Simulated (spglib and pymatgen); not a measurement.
A powder of NaVS₂ is trigonal.

Simulated powder pattern, Fe Kα, λ = 1.93735 Å (kinematic, ideal powder, no thermal factors, no anomalous dispersion; the 18 strongest lines at most, above 1 %, up to 2θ = 90°):

```json
[
 {"2θ (°)": "17.25", "I/Imax (%)": "39"},
 {"2θ (°)": "36.70", "I/Imax (%)": "3.4"},
 {"2θ (°)": "43.38", "I/Imax (%)": "100"},
 {"2θ (°)": "55.80", "I/Imax (%)": "10"},
 {"2θ (°)": "60.85", "I/Imax (%)": "29"},
 {"2θ (°)": "65.14", "I/Imax (%)": "30"},
 {"2θ (°)": "67.95", "I/Imax (%)": "4.9"},
 {"2θ (°)": "72.10", "I/Imax (%)": "1.4"},
 {"2θ (°)": "73.70", "I/Imax (%)": "3.9"},
 {"2θ (°)": "78.32", "I/Imax (%)": "5.8"},
 {"2θ (°)": "81.54", "I/Imax (%)": "15"}
]
```

Problem. Assign Miller indices and find the cell.

Solution. Centring R, a = 3.599 Å, b = 3.599 Å, c = 19.383 Å, α = 90.00°, β = 90.00°, γ = 120.00°. Lines: 17.25° (0003), 36.70° (1 0 -1 1), 43.38° (1 0 -1 4), 55.80° (1 0 -1 7), 60.85° (0 1 -1 8), 65.14° (1 1 -2 0), 67.95° (1 1 -2 3), 72.10° (1 0 -1 10), 73.70° (0 0 0 12), 78.32° (0 1 -1 11), 81.54° (0 2 -2 4). The structure behind the pattern has space group R-3m, hexagonal axes (No. 166); the lines alone need not fix it.

Structure: Materials Project mp-10224, relaxed with DFT. Worked out with spglib and pymatgen to 0.01 Å.
